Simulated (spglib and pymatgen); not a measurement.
**Mg4Se3S: a form to analyse**

```yaml
crystal:
  lattice:
    - [2.09612, 1.21020, 13.69268]
    - [-2.09612, 1.21020, 13.69268]
    - [0.00000, -2.42039, 13.69268]
  atoms:
    - { symbol: Mg, position: [0.00203, 0.00203, 0.00203] }
    - { symbol: Mg, position: [0.25023, 0.25023, 0.25023] }
    - { symbol: Mg, position: [0.49977, 0.49977, 0.49977] }
    - { symbol: Mg, position: [0.74790, 0.74790, 0.74790] }
    - { symbol: Se, position: [0.93860, 0.93860, 0.93860] }
    - { symbol: Se, position: [0.18753, 0.18753, 0.18753] }
    - { symbol: Se, position: [0.43677, 0.43677, 0.43677] }
    - { symbol: S, position: [0.68740, 0.68740, 0.68740] }
```

Question: Give the reciprocal lattice vectors (with 2π) and the volume of the Brillouin zone.

Answer: rows in 1/Å:
```
 1.4988   0.8653   0.1530
-1.4988   0.8653   0.1530
 0.0000  -1.7306   0.1530
```

Zone volume 1.190 Å⁻³.

Question: Reduce the Γ-centred 9×9×9 Monkhorst–Pack mesh by symmetry and time reversal: how many points are left?

Answer: 85 of 729.

Structure: Materials Project mp-1222134, relaxed with DFT. Worked out with spglib and pymatgen to 0.01 Å.
